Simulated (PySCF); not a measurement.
Gas-phase reaction: SiI4 + 2 H2 = 2 I2 + SiH4

Computed with PySCF and rigid-rotor harmonic-oscillator thermochemistry at 1 bar. † marks an energy on the PBE0/def2-TZVP geometry and frequencies; other levels use their own. All species are closed-shell singlets. B3LYP is the form with VWN-RPA correlation. I: scalar-relativistic def2 core potential, no spin-orbit coupling.

PBE0/def2-TZVP gives ΔH°(298 K) = 274 kJ.

Task: What do M06-2X/def2-TZVP†, PBE0/def2-QZVP†, B3LYP/def2-TZVP† give?

Result: M06-2X/def2-TZVP†: 293 kJ; PBE0/def2-QZVP†: 267 kJ; B3LYP/def2-TZVP†: 228 kJ. For scale, ΔH°(298 K) is 274 kJ at this level, 284 kJ at ωB97M-V/def2-TZVP†, and runs from 74 to 349 kJ over the 17 levels computed († marks an energy on the PBE0/def2-TZVP geometry).
